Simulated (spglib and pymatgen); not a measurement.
Space group Aem2 (No. 39); a = 10.0318 Å, b = 5.4567 Å, c = 5.6009 Å, α = 90.00°, β = 90.00°, γ = 90.00°

```json
[
 {"atom": "Ho", "site": "4c", "symmetry": ".m.", "x": "0.1129", "y": "0.2500", "z": "0.5412"},
 {"atom": "N", "site": "4c", "symmetry": ".m.", "x": "0.6670", "y": "0.2500", "z": "0.4174"},
 {"atom": "O", "site": "4c", "symmetry": ".m.", "x": "0.4355", "y": "0.2500", "z": "0.0307"},
 {"atom": "O", "site": "4a", "symmetry": "..2", "x": "0.0000", "y": "0.0000", "z": "0.2797"},
 {"atom": "O", "site": "8d", "symmetry": "1", "x": "0.7276", "y": "0.0508", "z": "0.3485"}
]
```

The cell is strained by -3 % along [010]; perpendicular directions and fractional coordinates are kept.

Task: Which space group has the crystal after this change?

Result: Orthorhombic, point group mm2 (order 4, from 4), Pearson symbol oS24. Sites in one of the equivalent settings:

Space group Aem2 (No. 39); a = 10.0318 Å, b = 5.2930 Å, c = 5.6009 Å, α = β = γ = 90.00°

```csv
atom,site,symmetry,x,y,z
Ho,4c,.m.,0.1129,0.2500,0.5412
N,4c,.m.,0.6670,0.2500,0.4174
O,4c,.m.,0.4355,0.2500,0.0307
O,4a,..2,0.0000,0.0000,0.2797
O,8d,1,0.7276,0.0508,0.3485
```

Coordinates from mp-1224153 of the Materials Project (computed, not measured). Analysis: spglib and pymatgen, 0.01 Å.
